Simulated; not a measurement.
# LiCl/SrO: short-period superlattices, part 3 of 4

Wanted: band edges and complex bands along the stacking of LiCl/SrO. The crystals are LiCl rock salt(001) and SrO rock salt(001), on a common net of side 3.677 Å (+1.0 % and +0.0 % against typed lattice constants near PBE's). Layer spacings come from each crystal relaxed along the normal on that net, and the joins take the mean spacing. The stacks are then relaxed. The first steps treat the bulk crystals alone.

PBE DFT, plane waves, PAW files (the session's first sound run).

So far, gap on path (eV): step 3 (the bulk crystal and its band edges, strain 0.0097, crystal LiCl rock salt(001)) 6.18; step 5 (the bulk crystal and its band edges, strain 0, crystal SrO rock salt(001)) 3.32; step 7 (band edges of the superlattice, atomic layers of each crystal 4×4, k-mesh 8×8×2) 3.26.

**8. Minibands and complex bands along the stacking, atomic layers of each crystal 4×4, k-mesh 8×8×2**

This step: PBE DFT, plane waves, PAW files; complex bands by layer matching along the plane's normal.

The whole cell is now the period, so open channels are minibands and Im kz is the decay through the stack.

Input file input.yaml:

```yaml
crystal:
  lattice:
    - [3.677, 0.0, 0.0]
    - [0.0, 3.677, 0.0]
    - [0.0, 0.0, 20.6103919104]
  atoms:
    - { symbol: Cl, position: [0.0, 0.0, 0.0061567918] }
    - { symbol: Li, position: [0.5, 0.5, -0.0176075637] }
    - { symbol: Cl, position: [0.5, 0.5, 0.1237325764] }
    - { symbol: Li, position: [0.0, 0.0, 0.1302046081] }
    - { symbol: Cl, position: [0.0, 0.0, 0.2483703397] }
    - { symbol: Li, position: [0.5, 0.5, 0.241898308] }
    - { symbol: Cl, position: [0.5, 0.5, 0.3659461243] }
    - { symbol: Li, position: [0.0, 0.0, 0.3897104798] }
    - { symbol: O, position: [0.0, 0.0, 0.4976768968] }
    - { symbol: Sr, position: [0.5, 0.5, 0.5008218963] }
    - { symbol: O, position: [0.5, 0.5, 0.6242534853] }
    - { symbol: Sr, position: [0.0, 0.0, 0.6234069043] }
    - { symbol: O, position: [0.0, 0.0, 0.7478494308] }
    - { symbol: Sr, position: [0.5, 0.5, 0.7486960118] }
    - { symbol: O, position: [0.5, 0.5, 0.8744260193] }
    - { symbol: Sr, position: [0.0, 0.0, 0.8712810198] }
kpoints:
  mp_grid: { grid: [8, 8, 2] }
scf:
  occupations: { method: fixed }
  max_iter: 120
hamiltonian:
  xc: pbe
output:
  eigenvalues: true
  transmission:
    leads: [[0, 0]]
    kpoints: [[0.0, 0.0], [0.5, 0.0]]
    e_range: [-1.5, 4.76]
    de: 0.09
```

The run is started by

```console
> dft run input.yaml --threads 4 --pin off --max-ram 10240MiB --backend cpu --events-out ev --progress --plain --runs-dir out
```

Numbers of over 12 decimals in the logs are rounded to 6 here.

The log of the run:

```text
[...]
Crystal: 16 atoms, lattice volume = 278.659 Å³
Basis set: ecut = 420 eV, 5453 PW (Γ)
Bands: 68, of which v1, the nominal top of the filled ones, is band 52 counted from 1 (51 counted from 0)
Symmetry: 16 space group operations
[...]
k-points: 30 of 128
[...]
SCF iter   1: F=—  HF=-21609.392602 eV  |F-HF|=—  |Δ(HF+E_count)|=         —  Δρ=1.05e-3  dr2=3.15e-2  ethr=1.77e-3  ⟨swp⟩=6.4  Hψ=8848  notcnv=0  defer=382
[...]
SCF iter   8: F=-21609.385163 eV  HF=-21609.385163 eV  |F-HF|=1.76e-8  |Δ(HF+E_count)|=   1.76e-7  Δρ=2.58e-6  dr2=1.64e-8  ethr=9.62e-11  ⟨swp⟩=18.4  Hψ=11996  notcnv=0
SCF 1 converged in 8 iterations: F = -21609.385163 eV  dr2 = 1.64e-8
[...]
transmission: 35 of 70 steps passed
transmission: 70 of 70 steps passed
SCF converged after 8 iterations
Free energy (F): -21609.385163 eV
[...]
Internal energy: -21609.385163 eV  (E = F + TS)
E sigma→0 (E₀):  -21609.385163 eV
Fermi energy:    5.041947 eV
[...]
--- Band table (eV; the first three rows and the last of 30) ---
  k-point 0: bands = [... 48 lower, 5.0337, 5.0337, 5.0419, 5.0419, 8.3000, 8.9351, 8.9891, 9.7897, ... 12 higher]
  k-point 1: bands = [... 48 lower, 5.0343, 5.0343, 5.0412, 5.0412, 8.3000, 8.9351, 9.0041, 9.7272, ... 12 higher]
  k-point 2: bands = [... 48 lower, 4.7522, 4.7651, 4.8851, 4.8915, 8.6959, 9.2959, 9.4366, 10.1529, ... 12 higher]
  k-point 29: bands = [... 48 lower, 4.7768, 4.7768, 4.8288, 4.8288, 8.5760, 8.5760, 9.7284, 9.7284, ... 12 higher]
--- Transmission ---
  basis      : 121 plane waves across, 35 finite elements along
  points     : 2, as listed
  energies   : 70 from -1.500000 to 4.710000 eV about the Fermi level, 0.090000 eV apart; the leads are filled to 1.629008 eV, and channels, transmission and decay are at 1.650000 eV
  crystal 0  : Li4Cl4O4Sr4, at the sites [0, 0], period 20.6104 Å: whole cells are its period
    offset         : up to 0.0000 Å between an atom of the period and one for which it stands
    channels       : 0.000000e0 a spin
    conductance    : none, the energies end too early or step too widely for 300 K: set another output.transmission.e_range or a lower de, or, where they end at an eighth of basis.ecutwfc, a higher one
    slowest decay  : 0.3783 /Å at (0.0000, 0.0000)
```

Wall time 24 s (4 threads of Arm Neoverse V2, shared host); peak memory 0.94 GiB; 71 s of CPU time.

This step gave:

```
decay constant at the filling level, zone centre          : 0.3783 Å⁻¹
decay constant at the filling level, slowest listed point : 0.3783 Å⁻¹
```

Lower lead, k parallel (0, 0); values up to 0.8744 1/Å, a degenerate pair printed once or twice; energies at which all values exceed this have no row. Table of Im kz of the slowest decaying states by energy, zero at the highest filled level on the SCF mesh:

| energy (eV) | decay 1 (Å⁻¹) | decay 2 (Å⁻¹) | decay 3 (Å⁻¹) | decay 4 (Å⁻¹) |
| --- | --- | --- | --- | --- |
| -1.5000 | 0.139 | 0.599 | 0.831 | - |
| -1.2300 | 0.478 | 0.624 | - | - |
| -0.9600 | 0.469 | 0.734 | - | - |
| -0.7800 | 0.147 | 0.429 | 0.632 | - |
| -0.5100 | 0.0910 | 0.350 | 0.784 | - |
| -0.2400 | 0.162 | 0.441 | 0.838 | - |
| 0.0300 | 0.244 | 0.328 | - | - |
| 0.2100 | 0.278 | 0.489 | - | - |
| 0.4800 | 0.314 | 0.565 | - | - |
| 0.7500 | 0.340 | 0.607 | 0.845 | - |
| 1.0200 | 0.358 | 0.635 | 0.823 | - |
| 1.2900 | 0.370 | 0.654 | 0.805 | - |
| 1.4700 | 0.375 | 0.664 | 0.794 | - |
| 1.7400 | 0.379 | 0.674 | 0.778 | - |
| 2.0100 | 0.379 | 0.681 | 0.764 | - |
| 2.2800 | 0.374 | 0.684 | 0.751 | 0.861 |
| 2.4600 | 0.368 | 0.685 | 0.742 | 0.823 |
| 2.7300 | 0.355 | 0.684 | 0.730 | 0.759 |
| 3.0000 | 0.335 | 0.675 | 0.681 | 0.718 |
| 3.2700 | 0.308 | 0.471 | 0.675 | 0.708 |
| 3.5400 | 0.267 | 0.555 | 0.668 | 0.699 |
| 3.7200 | 0.225 | 0.515 | 0.662 | 0.694 |
| 3.9900 | 0.104 | 0.461 | 0.651 | 0.690 |
| 4.2600 | 0.168 | 0.485 | 0.638 | 0.691 |
| 4.5300 | 0.129 | 0.452 | 0.623 | 0.706 |

Lower lead, k parallel (0.5, 0); values up to 0.8744 1/Å, a degenerate pair printed once or twice; energies at which all values exceed this have no row. Table of Im kz of the slowest decaying states by energy, zero at the highest filled level on the SCF mesh:

| energy (eV) | decay 1 (Å⁻¹) | decay 2 (Å⁻¹) | decay 3 (Å⁻¹) | decay 4 (Å⁻¹) |
| --- | --- | --- | --- | --- |
| -1.500 | 0.199 | 0.199 | 0.512 | 0.512 |
| -0.960 | 0.0396 | 0.0396 | 0.523 | 0.523 |
| -0.510 | 0.177 | 0.177 | 0.677 | - |
| 0.030 | 0.311 | 0.311 | 0.790 | - |
| 0.480 | 0.364 | 0.364 | 0.829 | - |
| 1.020 | 0.403 | 0.850 | 0.850 | - |
| 1.470 | 0.423 | 0.855 | - | - |
| 2.010 | 0.437 | 0.852 | - | - |
| 2.460 | 0.441 | 0.843 | - | - |
| 3.000 | 0.439 | 0.827 | 0.852 | - |
| 3.540 | 0.429 | 0.429 | 0.804 | 0.814 |
| 3.990 | 0.413 | 0.413 | 0.778 | 0.782 |
| 4.530 | 0.382 | 0.730 | 0.749 | - |

At the listed wavevectors the last open channel is at -0.69 eV and the next at +4.71 eV on the grid, wider than the gap, since narrow bands can fall between grid energies. At +1.65 eV, the grid energy nearest the filling level (the middle of the gap on the SCF mesh), the slowest state at the listed wavevectors decays with κ = 0.378 Å⁻¹, its amplitude falling by e over 2.6 Å.

**9. Relaxing the interfaces, stack LiCl 2 / SrO 4, atomic layers of each crystal 2×4**

This step: PBE DFT, plane waves, PAW files.

System of this step: LiCl (2) / SrO (4). The cell holds 12 atoms: 2 Cl, 2 Li, 4 O and 4 Sr. Cell: a = 3.677 Å, b = 3.677 Å, c = 15.498 Å, α = 90.0°, β = 90.0°, γ = 90.0°. Regions: 0: LiCl, 4 atoms (2 Cl and 2 Li); 1: SrO, 8 atoms (4 O and 4 Sr). The structure's axis is c.

The stack is relaxed at a fixed cell, since the spacings at the joins were only estimated. The total length stays as laid.

Input file input.yaml:

```yaml
crystal:
  lattice:
    - [3.677, 0.0, 0.0]
    - [0.0, 3.677, 0.0]
    - [0.0, 0.0, 15.497600623]
  atoms:
    - { symbol: Cl, position: [0.0, 0.0, 0.0] }
    - { symbol: Li, position: [0.5, 0.5, 0.0] }
    - { symbol: Cl, position: [0.5, 0.5, 0.1649542859] }
    - { symbol: Li, position: [0.0, 0.0, 0.1649542859] }
    - { symbol: O, position: [0.0, 0.0, 0.3311928574] }
    - { symbol: Sr, position: [0.5, 0.5, 0.3311928574] }
    - { symbol: O, position: [0.5, 0.5, 0.4987157144] }
    - { symbol: Sr, position: [0.0, 0.0, 0.4987157144] }
    - { symbol: O, position: [0.0, 0.0, 0.6662385715] }
    - { symbol: Sr, position: [0.5, 0.5, 0.6662385715] }
    - { symbol: O, position: [0.5, 0.5, 0.8337614285] }
    - { symbol: Sr, position: [0.0, 0.0, 0.8337614285] }
kpoints:
  mp_grid: { grid: [8, 8, 2] }
scf:
  occupations: { method: fixed }
  max_iter: 120
hamiltonian:
  xc: pbe
output:
  eigenvalues: false
  forces: true
relax:
  f_tol: 0.02
  max_steps: 40
```

The log of the run:

```text
[...]
Crystal: 12 atoms, lattice volume = 209.533 Å³
Basis set: ecut = 420 eV, 4115 PW (Γ), exchange–correlation on 50×50×216 points (8 copies of the dense FFT grid, shifted against one another)
Bands: 54, of which v1, the nominal top of the filled ones, is band 42 counted from 1 (41 counted from 0)
Symmetry: 16 space group operations
[...]
k-points: 30 of 128
[...]
SCF iter   1: F=—  HF=-19033.127623 eV  |F-HF|=—  |Δ(HF+E_count)|=         —  Δρ=1.69e-3  dr2=5.01e-2  ethr=1.77e-3  ⟨swp⟩=6.7  Hψ=7446  notcnv=0  defer=279
[...]
SCF iter   6: F=-19033.115844 eV  HF=-19033.115849 eV  |F-HF|=5.12e-6  |Δ(HF+E_count)|=   1.98e-6  Δρ=6.20e-5  dr2=7.08e-6  ethr=1.19e-8  ⟨swp⟩=5.0  Hψ=5555  notcnv=0
SCF 1 converged in 6 iterations: F = -19033.115844 eV  dr2 = 7.08e-6
[...]
relax step   1: F+E_penalty+E_count = -19033.11584434 eV  Δ(F+E_penalty+E_count) = +0.000e0 eV  max|allowed force component| = 2.197e0 eV/Å  Δτ_max = 0.0000 Å  (6 SCF iters, dr2 threshold 1.00e-5 eV, accepted)
[...]
SCF iter   7: F=-19033.585349 eV  HF=-19033.585349 eV  |F-HF|=2.47e-7  |Δ(HF+E_count)|=   8.94e-6  Δρ=3.19e-5  dr2=2.23e-6  ethr=7.33e-8  ⟨swp⟩=4.6  Hψ=4539  notcnv=0
SCF 2 converged in 7 iterations: F = -19033.585349 eV  dr2 = 2.23e-6
relax step   2: F+E_penalty+E_count = -19033.58534923 eV  Δ(F+E_penalty+E_count) = -4.695e-1 eV  max|allowed force component| = 1.043e0 eV/Å  Δτ_max = 0.1948 Å  (7 SCF iters, dr2 threshold 1.00e-4 eV, accepted)
SCF iter   1: F=—  HF=-19033.808056 eV  |F-HF|=—  |Δ(HF+E_count)|=         —  Δρ=1.39e-2  dr2=7.96e-1  ethr=2.81e-3  ⟨swp⟩=5.2  Hψ=4419  notcnv=0  defer=84
[...]
SCF iter   7: F=-19033.560964 eV  HF=-19033.560974 eV  |F-HF|=9.55e-6  |Δ(HF+E_count)|=   1.52e-6  Δρ=8.45e-5  dr2=1.42e-5  ethr=4.53e-8  ⟨swp⟩=4.2  Hψ=4830  notcnv=0
SCF 3 converged in 7 iterations: F = -19033.560964 eV  dr2 = 1.42e-5
relax step   3: F+E_penalty+E_count = -19033.56096437 eV  Δ(F+E_penalty+E_count) = +2.438e-2 eV  max|allowed force component| = 9.139e-1 eV/Å  Δτ_max = 0.1558 Å  (7 SCF iters, dr2 threshold 6.80e-5 eV, rejected (line search))
[...]
relax step   4: F+E_penalty+E_count = -19033.72196870 eV  Δ(F+E_penalty+E_count) = -1.366e-1 eV  max|allowed force component| = 2.249e-1 eV/Å  Δτ_max = 0.0759 Å  (9 SCF iters, accepted)
[...]
relax step   5: F+E_penalty+E_count = -19033.75565955 eV  Δ(F+E_penalty+E_count) = -3.369e-2 eV  max|allowed force component| = 1.147e-1 eV/Å  Δτ_max = 0.0986 Å  (6 SCF iters, dr2 threshold 3.16e-6 eV, accepted)
[...]
relax step   6: F+E_penalty+E_count = -19033.77586536 eV  Δ(F+E_penalty+E_count) = -2.021e-2 eV  max|allowed force component| = 9.154e-2 eV/Å  Δτ_max = 0.1464 Å  (7 SCF iters, dr2 threshold 8.22e-7 eV, accepted)
[...]
relax step   7: F+E_penalty+E_count = -19033.77730156 eV  Δ(F+E_penalty+E_count) = -1.436e-3 eV  max|allowed force component| = 1.750e-2 eV/Å  Δτ_max = 0.0108 Å  (5 SCF iters, dr2 threshold 2.18e-6 eV, accepted)
[...]
SCF iter   2: F=-19033.777302 eV  HF=-19033.777302 eV  |F-HF|=1.69e-8  |Δ(HF+E_count)|=   8.04e-5  Δρ=5.73e-6  dr2=8.80e-8  ethr=1.19e-10  ⟨swp⟩=3.7  Hψ=6808  notcnv=0
SCF 8 converged in 2 iterations: F = -19033.777302 eV  dr2 = 8.80e-8
relax step   8: F+E_penalty+E_count = -19033.77730157 eV  Δ(F+E_penalty+E_count) = -1.229e-8 eV  max|allowed force component| = 1.745e-2 eV/Å  Δτ_max = 0.0000 Å  (2 SCF iters, accepted)
SCF converged after 2 iterations
Free energy (F): -19033.777302 eV
[...]
Internal energy: -19033.777302 eV  (E = F + TS)
E sigma→0 (E₀):  -19033.777302 eV
Fermi energy:    5.987434 eV
[...]
--- Forces (eV/Å), atoms counted from 1 ---
  atom   1  Cl     0.00000000     0.00000000    -0.00611660
  atom   2  Li     0.00000000     0.00000000    -0.00251010
  atom   3  Cl    -0.00000000     0.00000000     0.00611660
  atom   4  Li    -0.00000000     0.00000000     0.00251010
  atom   5  O      0.00000000     0.00000000    -0.00699552
  atom   6  Sr     0.00000000     0.00000000    -0.01745251
  atom   7  O      0.00000000     0.00000000     0.01553270
  atom   8  Sr     0.00000000     0.00000000     0.00281285
  atom   9  O      0.00000000     0.00000000    -0.01553270
  atom  10  Sr     0.00000000     0.00000000    -0.00281285
  atom  11  O      0.00000000     0.00000000     0.00699552
  atom  12  Sr     0.00000000     0.00000000     0.01745251
  max |Σ_I F_I| component: 5.17e-26 eV/Å
--- Relaxed structure (8 steps of the walk, 7 accepted, 0 SCFs on fresh bases) ---
  F+E_penalty+E_count = -19033.77730157 eV   max|allowed force component| = 1.745e-2 eV/Å
  atoms:
    - { symbol: Cl, position: [0, 0, 0.00742492] }
    - { symbol: Li, position: [0.500000, 0.500000, -0.028391] }
    - { symbol: Cl, position: [0.500000, 0.500000, 0.157529] }
    - { symbol: Li, position: [0, 0, 0.193345] }
    - { symbol: O, position: [0, 0, 0.332681] }
    - { symbol: Sr, position: [0.500000, 0.500000, 0.336651] }
    - { symbol: O, position: [0.500000, 0.500000, 0.500316] }
    - { symbol: Sr, position: [0, 0, 0.499334] }
    - { symbol: O, position: [0, 0, 0.664638] }
    - { symbol: Sr, position: [0.500000, 0.500000, 0.665620] }
    - { symbol: O, position: [0.500000, 0.500000, 0.832274] }
    - { symbol: Sr, position: [0, 0, 0.828304] }
[...]
```

Wall time 24 s (4 threads); peak memory 0.71 GiB; 92 s of CPU time.

Relaxation path:

| step | energy less that of the first step (eV) | largest force component (eV/Å) |
| --- | --- | --- |
| 1 | 0.0000 | 2.1973 |
| 2 | -0.4695 | 1.0434 |
| 3 | -0.4451 | 0.9139 |
| 4 | -0.6061 | 0.2249 |
| 5 | -0.6398 | 0.1147 |
| 6 | -0.6600 | 0.0915 |
| 7 | -0.6615 | 0.0175 |
| 8 | -0.6615 | 0.0175 |

Relaxation step 3 was tried and not accepted.

The run keeps the 16 symmetry operations that it works with, so distortions that break them were not tested.

The atoms that moved most (Å):

| atom | dx | dy | dz | length |
| --- | --- | --- | --- | --- |
| Li4 | 0.000 | 0.000 | 0.440 | 0.440 |
| Li2 | 0.000 | 0.000 | -0.440 | 0.440 |
| Cl1 | 0.000 | 0.000 | 0.115 | 0.115 |
| Cl3 | 0.000 | 0.000 | -0.115 | 0.115 |
| Sr12 | 0.000 | 0.000 | -0.085 | 0.085 |
| Sr6 | 0.000 | 0.000 | 0.085 | 0.085 |
| O7 | 0.000 | 0.000 | 0.025 | 0.025 |
| O9 | 0.000 | 0.000 | -0.025 | 0.025 |

Final coordinates:

```cif
data_structure
_symmetry_space_group_name_H-M 'P 1'
_symmetry_Int_Tables_number 1
_cell_length_a 3.6770
_cell_length_b 3.6770
_cell_length_c 15.4976
_cell_angle_alpha 90.000
_cell_angle_beta 90.000
_cell_angle_gamma 90.000
_cell_volume 209.53
loop_
_atom_site_label
_atom_site_type_symbol
_atom_site_fract_x
_atom_site_fract_y
_atom_site_fract_z
_atom_site_occupancy
Cl1 Cl 0.00000 0.00000 0.00742 1
Li2 Li 0.50000 0.50000 0.97161 1
Cl3 Cl 0.50000 0.50000 0.15753 1
Li4 Li 0.00000 0.00000 0.19335 1
O5 O 0.00000 0.00000 0.33268 1
Sr6 Sr 0.50000 0.50000 0.33665 1
O7 O 0.50000 0.50000 0.50032 1
Sr8 Sr 0.00000 0.00000 0.49933 1
O9 O 0.00000 0.00000 0.66464 1
Sr10 Sr 0.50000 0.50000 0.66562 1
O11 O 0.50000 0.50000 0.83227 1
Sr12 Sr 0.00000 0.00000 0.82830 1
```

Numbers from this step:

* free energy: -19033.7773 eV
* Fermi energy: 5.987 eV

The largest force component on a free atom ends at 0.017 eV/Å.

**10. Band edges of the superlattice, atomic layers of each crystal 2×4, k-mesh 8×8×2**

Another period, with its own band edges.

Input file input.yaml:

```yaml
crystal:
  lattice:
    - [3.677, 0.0, 0.0]
    - [0.0, 3.677, 0.0]
    - [0.0, 0.0, 15.497600623]
  atoms:
    - { symbol: Cl, position: [0.0, 0.0, 0.0074249194] }
    - { symbol: Li, position: [0.5, 0.5, -0.0283908187] }
    - { symbol: Cl, position: [0.5, 0.5, 0.1575293665] }
    - { symbol: Li, position: [0.0, 0.0, 0.1933451046] }
    - { symbol: O, position: [0.0, 0.0, 0.3326805864] }
    - { symbol: Sr, position: [0.5, 0.5, 0.3366505373] }
    - { symbol: O, position: [0.5, 0.5, 0.5003158946] }
    - { symbol: Sr, position: [0.0, 0.0, 0.4993342399] }
    - { symbol: O, position: [0.0, 0.0, 0.6646383913] }
    - { symbol: Sr, position: [0.5, 0.5, 0.665620046] }
    - { symbol: O, position: [0.5, 0.5, 0.8322736995] }
    - { symbol: Sr, position: [0.0, 0.0, 0.8283037486] }
kpoints:
  mp_grid: { grid: [8, 8, 2] }
  band_path: { path: [VBM, CBM], npoints: 24 }
scf:
  occupations: { method: fixed }
  max_iter: 120
hamiltonian:
  xc: pbe
output:
  eigenvalues: true
  write_potential: true
  write_density: true
  volumetric_format: npy
```

The log of the run:

```text
[...]
Crystal: 12 atoms, lattice volume = 209.533 Å³
Basis set: ecut = 420 eV, 4115 PW (Γ)
Bands: 54, of which v1, the nominal top of the filled ones, is band 42 counted from 1 (41 counted from 0)
Symmetry: 16 space group operations
[...]
k-points: 30 of 128
[...]
SCF iter   1: F=—  HF=-19033.778415 eV  |F-HF|=—  |Δ(HF+E_count)|=         —  Δρ=1.05e-3  dr2=9.91e-3  ethr=1.77e-3  ⟨swp⟩=6.5  Hψ=7324  notcnv=0  defer=265
[...]
SCF iter   8: F=-19033.777320 eV  HF=-19033.777320 eV  |F-HF|=3.76e-9  |Δ(HF+E_count)|=   7.40e-8  Δρ=1.82e-6  dr2=7.10e-9  ethr=1.19e-10  ⟨swp⟩=16.9  Hψ=9084  notcnv=0
SCF 1 converged in 8 iterations: F = -19033.777320 eV  dr2 = 7.10e-9
[...]
SCF converged after 8 iterations
Free energy (F): -19033.777320 eV
[...]
Internal energy: -19033.777320 eV  (E = F + TS)
E sigma→0 (E₀):  -19033.777320 eV
Fermi energy:    5.987532 eV
[...]
--- Band table (eV; the first three rows and the last of 30) ---
  k-point 0: bands = [... 38 lower, 5.9733, 5.9733, 5.9875, 5.9875, 9.2618, 9.9017, 9.9238, 10.8289, ... 8 higher]
  k-point 1: bands = [... 38 lower, 5.9792, 5.9792, 5.9812, 5.9812, 9.2626, 9.8975, 10.0472, 10.6181, ... 8 higher]
  k-point 2: bands = [... 38 lower, 5.6897, 5.7047, 5.8252, 5.8370, 9.6583, 10.2626, 10.3832, 11.1336, ... 8 higher]
  k-point 29: bands = [... 38 lower, 5.7305, 5.7305, 5.7671, 5.7671, 9.5747, 9.5747, 10.6296, 10.6296, ... 8 higher]
```

The job ended after 17 s (4 threads; peak memory 0.68 GiB).

Numbers from this step:

* Fermi energy: 5.988 eV
* gap on the k-mesh: 3.274 eV
* gap on path: 3.274 eV, by band count; negative where bands overlap
* edge places on path: 0, 0 1/A along the path

Levels at VBM (eV): -3.11, -1.95, -1.88, -1.88, -1.27, -1.27, -1.21, -1.15, -0.73, -0.39, -0.39, -0.34, -0.34, -0.34, -0.01, -0.01, 0.00, 0.00, 3.27, 3.91, 3.94, 4.84, 4.94, 5.39, 5.68, 6.30, 6.30, 6.34, 6.96, 7.27.

The searched edges give 3.27 eV, as on the mesh.

(Part 3 of 4 ends here.)

[Logs are printed without paths, hosts, clocks, repeated set-up lines and the standing remarks that a program may print on its own settings, such as how far it seeks lower states.]

[Hosts, paths, dates, database ids (printed as entryN), source tags and the programs' standing remarks are cut or masked in the printed files.]
